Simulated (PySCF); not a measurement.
Gas-phase reaction: 2 H₃SiSiCl₃ → 2 SiHCl₂ + 2 SiHCl + H₂

Computed with PySCF and rigid-rotor harmonic-oscillator thermochemistry at 1 bar. † marks an energy on the PBE0/def2-TZVP geometry and frequencies; other levels use their own. MP2 and CCSD(T) freeze the core. 6-31G* has spherical d functions here. Open shells (unrestricted): SiHCl₂ (multiplicity 2); the rest are closed-shell singlets. B3LYP is the form with VWN-RPA correlation. H₃SiSiCl₃, SiHCl₂, SiHCl: computed as isolated molecules; such fragments, hydroxides, amides, oligomers or adducts are transient or little studied in the gas. MP2 isn't extrapolated to the basis-set limit; its ΔH°(298 K) is 732.1 kJ in def2-SVP and 744.9 kJ in def2-TZVPP. CCSD(T) isn't extrapolated to the basis-set limit. The harmonic model lacks anharmonicity and excited electronic states, which grow with temperature; levels with a mode under 35 cm⁻¹ are left out. Internal rotation in H₃SiSiCl₃ is treated as a harmonic vibration of one conformer, which makes the entropy rough.

ΔH° and ΔS° at 298 K: B3LYP/6-31G* 651 kJ, 479 J/K; B3LYP/def2-TZVP† 646 kJ, 473 J/K; CCSD(T)/def2-SVP† 694 kJ, 473 J/K; M06-2X/def2-TZVP† 685 kJ, 473 J/K; MP2/def2-SVP† 732 kJ, 473 J/K.

Q: With the heat capacities included, give log10 K (1 bar) at 600, 800, 1000, 1800, 2000 K from B3LYP/6-31G*, B3LYP/def2-TZVP†, CCSD(T)/def2-SVP†, M06-2X/def2-TZVP†, MP2/def2-SVP†.

A: 
```tsv
T (K)	B3LYP/6-31G*	B3LYP/def2-TZVP†	CCSD(T)/def2-SVP†	M06-2X/def2-TZVP†	MP2/def2-SVP†
600	-31.8	-31.7	-35.9	-35.0	-39.2
800	-17.8	-17.8	-20.9	-20.3	-23.4
1000	-9.5	-9.6	-12.1	-11.6	-14.1
1800	4.9	4.7	3.3	3.6	2.2
2000	6.6	6.4	5.1	5.4	4.1
```
